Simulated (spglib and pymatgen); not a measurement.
**K(Ti₃Se₄)₄ structure problem**

```yaml
crystal:
  lattice:
    - [7.19935, 0.00000, 0.00000]
    - [0.00078, 9.90629, 0.00000]
    - [3.59934, 4.95099, 8.58075]
  atoms:
    - { symbol: K, position: [0.00000, 0.00000, 0.00000] }
    - { symbol: Ti, position: [0.30940, 0.35730, 0.13350] }
    - { symbol: Ti, position: [0.69060, 0.64270, 0.86650] }
    - { symbol: Ti, position: [0.80760, 0.35750, 0.13310] }
    - { symbol: Ti, position: [0.19240, 0.64250, 0.86690] }
    - { symbol: Ti, position: [0.11900, 0.13270, 0.50890] }
    - { symbol: Ti, position: [0.88100, 0.86730, 0.49110] }
    - { symbol: Ti, position: [0.62210, 0.13370, 0.50960] }
    - { symbol: Ti, position: [0.37790, 0.86630, 0.49040] }
    - { symbol: Ti, position: [0.19860, 0.50950, 0.35660] }
    - { symbol: Ti, position: [0.80140, 0.49050, 0.64340] }
    - { symbol: Ti, position: [0.69430, 0.50880, 0.35840] }
    - { symbol: Ti, position: [0.30570, 0.49120, 0.64160] }
    - { symbol: Se, position: [0.72180, 0.04780, 0.30530] }
    - { symbol: Se, position: [0.27820, 0.95220, 0.69470] }
    - { symbol: Se, position: [0.22310, 0.04800, 0.30340] }
    - { symbol: Se, position: [0.77690, 0.95200, 0.69660] }
    - { symbol: Se, position: [0.55060, 0.30350, 0.64870] }
    - { symbol: Se, position: [0.44940, 0.69650, 0.35130] }
    - { symbol: Se, position: [0.05100, 0.30530, 0.64670] }
    - { symbol: Se, position: [0.94900, 0.69470, 0.35330] }
    - { symbol: Se, position: [0.85010, 0.64700, 0.04800] }
    - { symbol: Se, position: [0.14990, 0.35300, 0.95200] }
    - { symbol: Se, position: [0.35150, 0.64820, 0.04780] }
    - { symbol: Se, position: [0.64850, 0.35180, 0.95220] }
    - { symbol: Se, position: [0.54160, 0.66760, 0.66610] }
    - { symbol: Se, position: [0.45840, 0.33240, 0.33390] }
    - { symbol: Se, position: [0.04130, 0.66610, 0.66710] }
    - { symbol: Se, position: [0.95870, 0.33390, 0.33290] }
```

Question: Give it as an XYZ file.

Answer: 
```xyz
29
Lattice="7.1993 0.0000 0.0000 0.0008 9.9063 0.0000 3.5993 4.9510 8.5808" Properties=species:S:1:pos:R:3 pbc="T T T"
K      0.0000     0.0000     0.0000
Ti     2.7083     4.2005     1.1455
Ti     8.0912    10.6568     7.4352
Ti     6.2935     4.2005     1.1421
Ti     4.5059    10.6568     7.4387
Ti     2.6885     3.8341     4.3667
Ti     8.1109    11.0232     4.2140
Ti     6.3130     3.8475     4.3728
Ti     4.4864    11.0098     4.2080
Ti     2.7137     6.8128     3.0599
Ti     8.0858     8.0445     5.5209
Ti     6.2889     6.8148     3.0753
Ti     4.5106     8.0425     5.5054
Se     6.2954     1.9851     2.6197
Se     4.5041    12.8722     5.9610
Se     2.6983     1.9776     2.6034
Se     8.1012    12.8796     5.9774
Se     6.2991     6.2183     5.5663
Se     4.5004     8.6390     3.0144
Se     2.6951     6.2262     5.5492
Se     8.1044     8.6311     3.0316
Se     6.2934     6.6470     0.4119
Se     4.5060     8.2103     8.1689
Se     2.7031     6.6579     0.4102
Se     8.0963     8.1994     8.1706
Se     6.2972     9.9113     5.7156
Se     4.5023     4.9460     2.8651
Se     2.6990     9.9014     5.7242
Se     8.1005     4.9559     2.8565
```

Structure: Materials Project mp-1224082, relaxed with DFT. Worked out with spglib and pymatgen to 0.01 Å.
